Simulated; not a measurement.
# Be20PtCo3 (Co on 75 % of the Pt sites, one arrangement): which shell does photoemission see at 21.2 and 150 eV? (PBE)

The valence band of Be20PtCo3 (Co on 75 % of the Pt sites, one arrangement) mixes several shells. Work out by hand which one leads the spectrum's area at each photon energy.

Filled states come from the projected DOS of the program (PBE, plane waves); cross sections σ and asymmetry parameters β are those of free atoms in a Dirac–Hartree–Slater calculation. A shell's area is states × σ × angular factor, which is 1 + β·P₂(cos θ) for linear light, with θ = 0° from the polarisation and P₂ = 1.000. A star marks states left over by the projection.

**At 21.2 eV** (states counted from 11.2 eV below the zero; other shells add 1.4 to the products' sum of 112):

| shell | filled states a cell | cross section (Mb an electron) | β | angular factor | product | share by hand (%) | share in the simulated spectrum (%) |
| --- | --- | --- | --- | --- | --- | --- | --- |
| Be 2s | 23.89 | 0.697 | 2.00 | 3.00 | 50 | 45 | 45 |
| Co 3d | 25.02 | 0.697 | -0.20 | 0.80 | 14 | 12 | 12 |
| Pt 5d | 9.30 | 3.62 | -0.01 | 0.99 | 33.2 | 30 | 30 |
| Be 2p* | 11.56 | 0.445 | 1.57 | 2.57 | 13.2 | 12 | 12 |

**At 150 eV** (states counted from 12.1 eV below the zero; other shells add 0.21 to the products' sum of 23):

| shell | filled states a cell | cross section (Mb an electron) | β | angular factor | product | share by hand (%) | share in the simulated spectrum (%) |
| --- | --- | --- | --- | --- | --- | --- | --- |
| Be 2s | 23.89 | 0.0212 | 2.00 | 3.00 | 1.52 | 7 | 7 |
| Co 3d | 25.02 | 0.416 | 0.98 | 1.98 | 20.6 | 90 | 90 |
| Pt 5d | 9.30 | 0.023 | 1.80 | 2.80 | 0.599 | 3 | 3 |
| Be 2p* | 11.56 | 0.00146 | 0.86 | 1.86 | 0.0315 | 0 | 0 |

Be 2s leads at 21.2 eV and Co 3d at 150 eV. Between the two energies σ of Be 2s changes by a factor 0.030 and that of Co 3d by 0.60, so their ratio moves 20-fold in favour of the second. The simulated spectrum uses the same rule on the energy-resolved DOS, so the two share columns agree within a few points.

The angular factor decides the lead at one of the energies. Only crystals where the two columns agree within 4 points and the lead is clear are worked in this form. Free-atom cross sections ignore the solid's final states, no escape depth or background enters, and the count of states a shell hangs on the projection.

What the underlying runs cost (PBE, spin-polarised, Be20Co3Pt, 24 atoms, k-mesh 6×6×6, cutoff 420 eV), all on 8 threads of AMD EPYC 9B45 (Zen 5), shared host:

| run | wall time |
| --- | --- |
| relaxation of atoms | 11 s |
| SCF, states at listed k-points, fields at the nuclei and DOS | 12 s |
